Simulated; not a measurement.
## Lattice constants (Å) in related cells

A. NbC (rock salt, Fm-3m)
B. Cr23C6 (Fm-3m)

Plane-wave PAW calculations with the program, its default PAW set. Each column's cells are at rest at that level. Cells are local rest points, mostly with their start's symmetry. Larger cells are relaxed from a start prepared with the learned potential CHGNet, on a coarser mesh till forces fall under 0.03 eV/Å, which some starts already meet. Distinct lengths of the conventional cell; for sheets those of the run's cell.

```
system     PBE
------  ------
A        4.485
B       10.548
```

With PBE the first length of B exceeds that of A by 6.063 Å.
